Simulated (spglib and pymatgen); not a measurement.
# SmRe2: a form to analyse

Here is the system:

```cif
data_Re8Sm4
_chemical_formula_sum 'Sm4 Re8'
_space_group_name_H-M_alt 'P 1'
_space_group_IT_number 1
_cell_length_a 5.45315
_cell_length_b 5.45315
_cell_length_c 8.92563
_cell_angle_alpha 90.000
_cell_angle_beta 90.000
_cell_angle_gamma 120.000
loop_
_space_group_symop_operation_xyz
  'x, y, z'
loop_
_atom_site_label
_atom_site_type_symbol
_atom_site_fract_x
_atom_site_fract_y
_atom_site_fract_z
_atom_site_occupancy
Sm1 Sm 0.33333 0.66667 0.43772 1
Sm2 Sm 0.66667 0.33333 0.56228 1
Sm3 Sm 0.66667 0.33333 0.93772 1
Sm4 Sm 0.33333 0.66667 0.06228 1
Re1 Re 0.00000 0.00000 0.50000 1
Re2 Re 0.00000 0.00000 0.00000 1
Re3 Re 0.82986 0.17014 0.25000 1
Re4 Re 0.17014 0.82986 0.75000 1
Re5 Re 0.65972 0.82986 0.75000 1
Re6 Re 0.34028 0.17014 0.25000 1
Re7 Re 0.82986 0.65972 0.25000 1
Re8 Re 0.17014 0.34028 0.75000 1
```

Problem. Reduce this cell to its standard setting and name the space group.

Solution. Hexagonal, point group 6/mmm, Pearson symbol hP12; the primitive cell holds 12 atoms. Sites, in one of the equivalent choices of origin:

Space group P6₃/mmc (No. 194); a = b = 5.453 Å, c = 8.926 Å, α = β = 90.00°, γ = 120.00°

```tsv
atom	site	symmetry	x	y	z
Sm	4f	3m.	0.3333	0.6667	0.0623
Re	2a	-3m.	0.0000	0.0000	0.0000
Re	6h	mm2	0.3403	0.1701	0.2500
```

Structure: Materials Project mp-1102035, relaxed with DFT. By spglib and pymatgen, symprec 0.01 Å.
